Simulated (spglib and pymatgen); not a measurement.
K₂HBrO: monoclinic, a = 6.8320 Å, b = 4.3171 Å, c = 8.5934 Å, α = 90.00°, β = 108.15°, γ = 90.00°.

Task: Compute d for (101) and (201) and their interplanar angle.

Result: d(101) = 4.451 Å, d(201) = 2.738 Å, angle between normals 12.6°; both lie in the zone [010].

Task: Give the spacings of the planes (-1 1 0) and (2 -1 3) and the angle between them.

Result: d(-1 1 0) = 3.595 Å, d(2 -1 3) = 1.681 Å, angle between normals 135.8°; both lie in the zone [3 3 -1].

Task: Compute d for (2 -1 1) and (0 1 -1) and their interplanar angle.

Result: d(2 -1 1) = 2.312 Å, d(0 1 -1) = 3.817 Å, angle between normals 135.2°; both lie in the zone [011].

The structure is the DFT-relaxed one (GGA, GGA+U or r2SCAN) of Materials Project entry mp-24589. Worked out with spglib and pymatgen to 0.01 Å.
